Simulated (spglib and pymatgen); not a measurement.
**GeRh: a form to analyse**

GeRh has the cubic space group P2₁3 (No. 198), Pearson symbol cP8. Lattice parameters: a = b = c = 4.908 Å, α = β = γ = 90.00°. Ge on 4a is surrounded by 4 Rh at 2.415–2.468 Å and 3 Rh at 2.903 Å and 6 Ge at 3.060 Å. Rh on 4a sees 4 Ge at 2.415–2.468 Å and 3 Ge at 2.903 Å and 6 Rh at 3.007 Å. (Neighbours: up to the widest gap in distance over summed covalent radii, below 1.35, at either atom.)

Question: List the strongest reflections for Fe Kα radiation (λ = 1.93735 Å).

Answer: Simulated powder pattern, Fe Kα, λ = 1.93735 Å (kinematic, ideal powder, no thermal factors, no anomalous dispersion; the 30 strongest lines at most, above 1 %, up to 2θ = 90°):

| 2θ (°) | d (Å) | I/Imax (%) | hkl |
|---|---|---|---|
| 32.41 | 3.471 | 8.5 | (110) |
| 39.98 | 2.834 | 23 | (111) |
| 46.49 | 2.454 | 2.9 | (200) |
| 52.37 | 2.195 | 100 | (210)+(201) |
| 57.82 | 2.004 | 57 | (211) |
| 72.61 | 1.636 | 4.3 | (221) |
| 77.23 | 1.552 | 7.7 | (310)+(301) |
| 81.77 | 1.480 | 13 | (311) |
| 86.26 | 1.417 | 2.8 | (222) |

Coordinates from mp-20866 of the Materials Project (computed, not measured). Worked out with spglib and pymatgen to 0.01 Å.
